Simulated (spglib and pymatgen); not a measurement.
**Sr2Cu(BrO)2: a form to analyse**

```
CELL_PARAMETERS angstrom
     -1.99700     1.99700     9.46608
      1.99700    -1.99700     9.46608
      1.99700     1.99700    -9.46608
ATOMIC_POSITIONS crystal
  Sr 0.58991 0.58991 0.00000
  Sr 0.41009 0.41009 0.00000
  Cu 0.00000 0.00000 0.00000
  Br 0.83211 0.83211 0.00000
  Br 0.16789 0.16789 0.00000
  O  0.00000 0.50000 0.50000
  O  0.50000 0.00000 0.50000
```

Q: Give the reciprocal lattice vectors (with 2π) and the volume of the Brillouin zone.

A: rows in 1/Å:
```
0.0000  1.5732  0.3319
1.5732  0.0000  0.3319
1.5732  1.5732  0.0000
```

Zone volume 1.643 Å⁻³.

Q: Reduce the Γ-centred 16×16×16 Monkhorst–Pack mesh by symmetry and time reversal: how many points are left?

A: 349 of 4096.

The structure is the DFT-relaxed one (GGA, GGA+U or r2SCAN) of Materials Project entry mp-546898. By spglib and pymatgen, symprec 0.01 Å.
